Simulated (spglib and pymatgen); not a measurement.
# Na3InF6 structure problem

An unreduced description of a crystal follows.

```yaml
crystal:
  lattice:
    - [-1.33209, 11.22001, -0.66692]
    - [-8.16915, 9.79323, -4.68597]
    - [9.84843, -6.30682, 9.04472]
  atoms:
    - { symbol: F, position: [0.23519, 0.98655, 0.25668] }
    - { symbol: F, position: [0.23712, 0.19480, 0.62125] }
    - { symbol: F, position: [0.05530, 0.39202, 0.30307] }
    - { symbol: F, position: [0.55723, 0.01193, 0.07930] }
    - { symbol: F, position: [0.73519, 0.13121, 0.40134] }
    - { symbol: F, position: [0.97263, 0.10788, 0.91125] }
    - { symbol: F, position: [0.47263, 0.46852, 0.27189] }
    - { symbol: F, position: [0.73712, 0.60646, 0.03291] }
    - { symbol: F, position: [0.55530, 0.80368, 0.71473] }
    - { symbol: F, position: [0.05723, 0.86727, 0.93464] }
    - { symbol: F, position: [0.81979, 0.89060, 0.42473] }
    - { symbol: F, position: [0.31979, 0.52996, 0.06409] }
    - { symbol: In, position: [0.89621, 0.49924, 0.66799] }
    - { symbol: In, position: [0.39621, 0.49924, 0.66799] }
    - { symbol: Na, position: [0.89621, 0.99924, 0.66799] }
    - { symbol: Na, position: [0.43925, 0.23875, 0.68896] }
    - { symbol: Na, position: [0.85317, 0.88775, 0.77504] }
    - { symbol: Na, position: [0.39621, 0.99924, 0.66799] }
    - { symbol: Na, position: [0.35317, 0.75973, 0.64702] }
    - { symbol: Na, position: [0.93925, 0.11073, 0.56094] }
```

What is the symmetry of this crystal? Give space group, standard cell and sites.

Monoclinic, point group 2/m, Pearson symbol mP20; the primitive cell holds 20 atoms. Sites, in one of the equivalent choices of origin:

Space group P2₁/c (No. 14); a = 5.5642 Å, b = 5.8287 Å, c = 9.7023 Å, α = 90.00°, β = 123.45°, γ = 90.00°

```tsv
atom	site	symmetry	x	y	z
Na	2d	-1	0.5000	0.0000	0.5000
Na	4e	1	0.7185	0.0640	0.2384
In	2a	-1	0.0000	0.0000	0.0000
F	4e	1	0.2577	0.2942	0.0832
F	4e	1	0.1014	0.9277	0.2376
F	4e	1	0.3654	0.8197	0.0582
```

Coordinates from mp-1210420 of the Materials Project (computed, not measured). Worked out with spglib and pymatgen to 0.01 Å.
